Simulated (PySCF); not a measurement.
Gas-phase reaction: 2 TaCl5 + 2 TaCl4NH2 + 2 N = 4 TaCl3NH + 3 Cl2

Method: PySCF energies plus ideal-gas RRHO corrections (1 bar). † marks an energy on the PBE0/def2-TZVP geometry and frequencies. MP2 freezes the core. Open shells (unrestricted): N (multiplicity 4); the rest are closed-shell singlets. B3LYP is the form with VWN-RPA correlation. Ta: scalar-relativistic def2 core potential, no spin-orbit coupling. TaCl4NH2, TaCl3NH: computed as isolated molecules; such fragments, hydroxides, amides, oligomers or adducts are transient or little studied in the gas. MP2 isn't extrapolated to the basis-set limit.

B3LYP/def2-TZVP† gives ΔH°(298 K) = -51 kJ.

Task: What do r2SCAN/def2-TZVP†, PBE/def2-TZVP†, MP2/def2-SVP† give?

Result: r2SCAN/def2-TZVP†: 105 kJ; PBE/def2-TZVP†: -93 kJ; MP2/def2-SVP†: 75 kJ. For scale, ΔH°(298 K) is -51 kJ at this level, 25 kJ at ωB97M-V/def2-TZVP†, and runs from -131 to 520 kJ over the 16 levels computed.
